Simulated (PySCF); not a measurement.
Gas-phase reaction: 2 NH₃ ⇌ N₂H₂ + 2 H₂

Energies from PySCF (xtb for GFN2), thermal terms from the rigid-rotor harmonic-oscillator model, ideal gas at 1 bar. The comparison is the NASA 1993 polynomial table, which mixes measured and estimated data. † marks an energy on the PBE0/def2-TZVP geometry and frequencies; other levels use their own. CCSD(T) freezes the core. All species are closed-shell singlets. B3LYP is the form with VWN-RPA correlation. CCSD(T) isn't extrapolated to the basis-set limit. The table's entry may be an old estimate for N₂H₂ (not checked at source).

```csv
level,"ΔH°(298 K), kJ"
table,303.7
B3LYP/def2-TZVP†,[?]
BLYP/def2-TZVP†,250.4
CCSD(T)/def2-SVP†,254.2
GFN2-xTB,289.4
r2SCAN/def2-TZVP†,[?]
LDA/def2-TZVP†,[?]
```

What belongs in the gaps?


- B3LYP/def2-TZVP†, ΔH°(298 K), kJ: 275.5
- r2SCAN/def2-TZVP†, ΔH°(298 K), kJ: 287.2
- LDA/def2-TZVP†, ΔH°(298 K), kJ: 319.1
